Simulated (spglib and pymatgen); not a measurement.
## Li2TiGeO5 structure problem

```yaml
crystal:
  lattice:
    - [6.65930, 0.00000, 0.00000]
    - [0.00000, 6.65930, 0.00000]
    - [0.00000, 0.00000, 4.55250]
  atoms:
    - { symbol: Li, position: [0.75000, 0.25000, 0.50000] }
    - { symbol: Li, position: [0.25000, 0.25000, 0.50000] }
    - { symbol: Li, position: [0.25000, 0.75000, 0.50000] }
    - { symbol: Li, position: [0.75000, 0.75000, 0.50000] }
    - { symbol: Ti, position: [0.00000, 0.50000, 0.10436] }
    - { symbol: Ti, position: [0.50000, 0.00000, 0.89564] }
    - { symbol: Ge, position: [0.50000, 0.50000, 0.00000] }
    - { symbol: Ge, position: [0.00000, 0.00000, 0.00000] }
    - { symbol: O, position: [0.50000, 0.71357, 0.76850] }
    - { symbol: O, position: [0.78643, 0.00000, 0.76850] }
    - { symbol: O, position: [0.50000, 0.28643, 0.76850] }
    - { symbol: O, position: [0.21357, 0.00000, 0.76850] }
    - { symbol: O, position: [0.00000, 0.78643, 0.23150] }
    - { symbol: O, position: [0.28643, 0.50000, 0.23150] }
    - { symbol: O, position: [0.00000, 0.21357, 0.23150] }
    - { symbol: O, position: [0.71357, 0.50000, 0.23150] }
    - { symbol: O, position: [0.50000, 0.00000, 0.27261] }
    - { symbol: O, position: [0.00000, 0.50000, 0.72739] }
```

### Question
Give the reciprocal lattice vectors (with 2π) and the volume of the Brillouin zone.

### Answer
rows in 1/Å:
```
0.9435  0.0000  0.0000
0.0000  0.9435  0.0000
0.0000  0.0000  1.3802
```

Zone volume 1.229 Å⁻³.

### Question
How many irreducible k-points remain of a Γ-centred 6×6×8 mesh, with time reversal?

### Answer
50 of 288.

Coordinates from mp-13182 of the Materials Project (computed, not measured). (spglib and pymatgen; tolerance 0.01 Å.)
